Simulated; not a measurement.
Job for the program: R-RI-MP2/aug-cc-pVTZ on CH5N (SMILES CN) with ghost functions, monomers drawn apart or pushed together. Files ending in .json are basis or fitting sets from the Basis Set Exchange.

Input for the program:
```yaml
crystal:
  periodic: [false, false, false]
  atoms:
    - {symbol: C, position_ang: [0.49148175, 0.52414352, 5.48838133]}
    - {symbol: N, position_ang: [-0.05769894, -0.69940348, 4.90599531]}
    - {symbol: H, position_ang: [0.01466727, 1.38638838, 5.02000157]}
    - {symbol: H, position_ang: [1.55716661, 0.58140228, 5.26179056]}
    - {symbol: H, position_ang: [0.36957293, 0.61461045, 6.57534168]}
    - {symbol: H, position_ang: [-1.05151535, -0.77247956, 5.08589934]}
    - {symbol: H, position_ang: [0.38083950, -1.52141861, 5.30282150]}
basis:
  gaussian:
    orbitals: aug-cc-pVTZ
    fitting: {mean_field: def2-universal-JKFIT, correlation: aug-cc-pVTZ-RIFIT.json}
    ghost_atoms:
      - {symbol: As, position_ang: [0.01311490, 0.12164208, 0.57415642]}
      - {symbol: H, position_ang: [0.47272292, 0.21813923, -0.88781186]}
      - {symbol: H, position_ang: [-0.02627303, -1.39833154, 0.52016324]}
      - {symbol: H, position_ang: [1.44703083, 0.14164981, 1.08331088]}
magnetization: {spin_polarized: false}
correlation: {method: mp2, electrons: outside_noble_gas}
scf: {lower_state_search: off}
```

### Question
Give the final energy of this run.

### Answer
-95.6671 hartree.
